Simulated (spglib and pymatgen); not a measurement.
# CdF2 in Pnma

Space group Pnma (No. 62); a = 5.8446 Å, b = 3.5602 Å, c = 6.9500 Å, α = β = γ = 90.00°

```
atom  site  symmetry       x       y       z
----  ----  --------  ------  ------  ------
Cd      4c       .m.  0.2467  0.2500  0.3909
F       4c       .m.  0.1417  0.2500  0.0780
F       4c       .m.  0.0157  0.2500  0.6636
```

Problem. Decompose the zone-centre vibrations into irreducible representations and say which are IR or Raman active.

Solution. Point group mmm, 12 atoms in the primitive cell, 36 modes. Γ = 6Ag + 3B1g + 6B2g + 3B3g + 3Au + 6B1u + 3B2u + 6B3u. Acoustic: B1u + B2u + B3u. IR active: 5B1u + 2B2u + 5B3u. Raman active: 6Ag + 3B1g + 6B2g + 3B3g. Silent: 3Au. (Labels as in phonopy's character tables, standard setting.)

Structure: Materials Project mp-1101972, relaxed with DFT. Analysis: spglib and pymatgen, 0.01 Å.
